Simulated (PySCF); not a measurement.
# A short convergence ladder for Si (R-3m, 2 atoms in the cell)

```
CELL_PARAMETERS angstrom
      0.00000     2.70735     2.70735
      2.70735     0.00000     2.70735
      2.70735     2.70735     0.00000
ATOMIC_POSITIONS crystal
  Si 0.00533 0.00533 0.00533
  Si 0.25000 0.25000 0.25000
```

Base method: PySCF with PBESOL, Gaussian basis gth-tzvp, GTH pseudopotentials gth-pbe, FFT density fitting with multigrid.

Base settings: cell.basis = gth-tzvp; cell.pseudo = gth-pbe; cell.ke_cutoff = 50 Ha; make_kpts mesh = 2 2 2; mf.xc = pbesol; smearing.sigma = 0.000367493 Ha; smearing.method = fermi; cell.precision = 1e-06; solver class = KRKS; density fitting = multigrid_numint.

Core times come from one kind of shared machine, to one figure; runs under 30 s give none.

**The setting precision**

The mesh stays at the base's, so the ladder's end is converged at best in this setting alone.

```tsv
cell.precision	free energy less the last step's (meV/atom)	core time / last (rough)
0.001	-84792.10	–
0.0001	-6009.09	0.4
1e-05	-0.01	0.4
1e-06	0.00	0.4
1e-07	0.00	0.5
1e-08	0.00	0.6
1e-10	0.00	0.7
1e-12	0.00	1
```

Coarsest cell.precision that holds the free energy within 2 meV/atom of the last step, with all finer ones: 1e-05, at about 0.4 of the last step's time; the step before is off by 6000 meV/atom.

On the base run: the starting cell has typed, rounded lattice constants, without a prior relaxation at this level. Its lattice was rescaled by up to half a per cent. One atom was moved a little off its site on purpose. Values carry the incompleteness of an atom-centred basis. The mesh is very coarse (it stands for a supercell whose shortest vector is 8 Å): a converged loop gives no converged values here.
